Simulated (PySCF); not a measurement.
Gas-phase reaction: Ge(OH)₄ + 2 GeH₂ ⇌ Ge₃H₈ + 4 O

Energies from PySCF, thermal terms from the rigid-rotor harmonic-oscillator model, ideal gas at 1 bar. † marks an energy on the PBE0/def2-TZVP geometry and frequencies; other levels use their own. Open shells (unrestricted): O (multiplicity 3); the rest are closed-shell singlets. Spin-orbit splitting is ignored; it lowers the true energy and changes the entropy of O. Ge: all electrons, no relativistic terms. Ge(OH)₄, GeH₂: computed as isolated molecules; such fragments, hydroxides, amides, oligomers or adducts are transient or little studied in the gas.

```csv
level,"ΔH°(298 K), kJ"
PBE/def2-SVP,___
PBE/def2-TZVP†,___
PBE0/def2-SVP†,___
LDA/def2-TZVP†,2079
ωB97M-V/def2-TZVP†,1693
ωB97X-V/def2-TZVP†,1658
```

### Question
Some entries are withheld; supply them.

### Answer

- PBE/def2-SVP, ΔH°(298 K), kJ: 1746
- PBE/def2-TZVP†, ΔH°(298 K), kJ: 1761
- PBE0/def2-SVP†, ΔH°(298 K), kJ: 1590
